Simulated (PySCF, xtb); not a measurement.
C4H5BO2, SMILES C=CB1OC=CO1.

The structure is a stationary point at ωB97X-D3(BJ)/def2-SVP. This is a generated structure with no PubChem entry under its InChIKey; it may be hypothetical. The values are those of a single conformer.

Computed with C-PCM-PBE0/def2-SVP run with PySCF.

The values are the electrostatic part of the solvation free energy, E(continuum) − E(gas) at the gas-phase geometry, in a cavity of scaled van der Waals radii (PySCF's table); cavitation and dispersion terms are not included. In vacuum the orbital gap is 5.97 eV. The dipole moment in vacuum is 0.96 D.

Computed values in water (ε = 78.36), methanol (ε = 32.61), cyclohexanone (ε = 15.62):
```csv
solvent,ε,ΔG(elec) (kcal/mol),dipole (D),gap (eV)
water,78.36,-3.6,1.19,5.89
methanol,32.61,-3.5,1.18,5.89
cyclohexanone,15.62,-3.4,1.17,5.90
```

For comparison, GFN2-xTB/ALPB(water) (xtb, at the GFN2-xTB geometry, all terms of that model) gives -0.9 kcal/mol.
